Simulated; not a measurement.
Band structure of NaPt (P1, 2 atoms in the cell).

```yaml
crystal:
  lattice:
    - [2.85097, 0.00000, 0.00000]
    - [-1.42548, 2.46901, 0.00000]
    - [0.00000, 0.00000, 4.88983]
  atoms:
    - { symbol: Na, position: [0.66306, 0.36639, 0.49971] }
    - { symbol: Pt, position: [0.33694, 0.63361, 0.00029] }
```

Method: PBEsol, PAW files made with PBE (plane waves).

Settings: kpoints.mp_grid.grid = 11 11 6; hamiltonian.xc = pbesol; hamiltonian.pseudopotentials = {kind: paw} (an earlier, softer set of the program's PAW files); scf.occupations.method = gaussian; scf.occupations.width = 0.05 eV; kpoints.band_path.npoints = 8.

The starting cell comes from a database of computed structures (which also holds hypothetical and non-ambient phases and stackings), without a prior relaxation at this level. Its atoms were displaced at random from the sites of space group no. 187. Spin-orbit coupling is off. Spin polarisation is off.

Levels in eV from the Fermi level, bands 11 to 17:
```
point     11     12     13     14     15    16     17
-----  -----  -----  -----  -----  -----  ----  -----
Γ      -2.52  -2.52  -0.65  -0.62   0.60  3.84  15.59
M      -2.33  -1.23   0.59   0.61   3.76  5.77   7.41
K      -2.82  -2.73  -2.10   3.55   4.35  5.96   7.65
A      -2.94  -2.53  -2.52  -0.65  -0.63  8.07  12.73
L      -1.91  -1.24   0.59   1.36   2.61  4.65   6.22
H      -2.80  -2.78  -1.77   4.00   4.26  6.19   6.27
```

Bands cross the Fermi level along this path, so the cell is metallic at this level.

Keys are those of the program.
